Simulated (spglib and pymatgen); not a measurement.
## Gd(SiRu)₂: a form to analyse

Space group I4/mmm (No. 139); a = b = 4.176 Å, c = 9.607 Å, α = β = γ = 90.00°

```csv
atom,site,symmetry,x,y,z
Gd,2a,4/mmm,0.0000,0.0000,0.0000
Si,4e,4mm,0.0000,0.0000,0.3665
Ru,4d,-4m2,0.0000,0.5000,0.2500
```

Problem. Which reflections appear in the electron diffraction pattern down [111]?

Solution. one of each Friedel pair, out to 0.80 1/Å (kinematic intensities, thin crystal, no double diffraction; above 0.5 % of the strongest):

| hkl | g (1/Å) | d (Å) | I (%) |
|---|---|---|---|
| 1 0 -1 | 0.261 | 3.830 | 6.2 |
| 0 1 -1 | 0.261 | 3.830 | 6.2 |
| 1 -1 0 | 0.339 | 2.953 | 1.4 |
| 1 1 -2 | 0.398 | 2.516 | 100 |
| 2 0 -2 | 0.522 | 1.915 | 4.3 |
| 0 2 -2 | 0.522 | 1.915 | 4.3 |
| 2 -1 -1 | 0.545 | 1.833 | 2.9 |
| 1 -2 1 | 0.545 | 1.833 | 2.9 |
| 2 1 -3 | 0.620 | 1.613 | 17 |
| 1 2 -3 | 0.620 | 1.613 | 17 |
| 2 -2 0 | 0.677 | 1.477 | 62 |
| 3 0 -3 | 0.783 | 1.277 | 9.9 |
| 0 3 -3 | 0.783 | 1.277 | 9.9 |
| 3 -1 -2 | 0.785 | 1.273 | 28 |
| 1 -3 2 | 0.785 | 1.273 | 28 |
| 2 2 -4 | 0.795 | 1.258 | 17 |

Coordinates from mp-569302 of the Materials Project (computed, not measured). Analysis: spglib and pymatgen, 0.01 Å.
